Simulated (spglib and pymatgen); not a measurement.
## Dy3Ni7B2 in P6₃/mmc

```cif
data_B4Dy6Ni14
_chemical_formula_sum 'Dy6 Ni14 B4'
_space_group_name_H-M_alt 'P63/mmc'
_space_group_IT_number 194
_space_group_name_Hall '-P 6c 2c'
_cell_length_a 5.03962
_cell_length_b 5.03962
_cell_length_c 14.15259
_cell_angle_alpha 90.000
_cell_angle_beta 90.000
_cell_angle_gamma 120.000
loop_
_atom_site_label
_atom_site_type_symbol
_atom_site_symmetry_multiplicity
_atom_site_Wyckoff_symbol
_atom_site_fract_x
_atom_site_fract_y
_atom_site_fract_z
_atom_site_occupancy
Dy1 Dy 4 f 0.33333 0.66667 0.03178 1
Dy2 Dy 2 c 0.33333 0.66667 0.25000 1
Ni1 Ni 12 k 0.33059 0.16530 0.14888 1
Ni2 Ni 2 a 0.00000 0.00000 0.00000 1
B1 B 2 d 0.66667 0.33333 0.25000 1
B2 B 2 b 0.00000 0.00000 0.25000 1
```

**Question.** Describe the stacking of atomic layers parallel to (001) and the surface mesh of an ideal cut.

**Answer.** Surface mesh 5.040 Å × 5.040 Å, angle 120.0°, area 22.00 Å². The stacking repeats (up to a lateral shift) every 14.153 Å. Layers (atoms within 0.1 Å grouped), per mesh:

| layer | height (Å) | atoms | gap to next (Å) |
|---|---|---|---|
| 1 | 0.00 | Ni3 | 1.43 |
| 2 | 1.43 | B2 Dy | 1.43 |
| 3 | 2.86 | Ni3 | 1.66 |
| 4 | 4.52 | Dy | 0.45 |
| 5 | 4.97 | Ni | 0.45 |
| 6 | 5.42 | Dy | 1.66 |
| 7 | 7.08 | Ni3 | 1.43 |
| 8 | 8.51 | B2 Dy | 1.43 |
| 9 | 9.94 | Ni3 | 1.66 |
| 10 | 11.60 | Dy | 0.45 |
| 11 | 12.05 | Ni | 0.45 |
| 12 | 12.50 | Dy | 1.66 |

The structure is the DFT-relaxed one (GGA, GGA+U or r2SCAN) of Materials Project entry mp-18399. By spglib and pymatgen, symprec 0.01 Å.
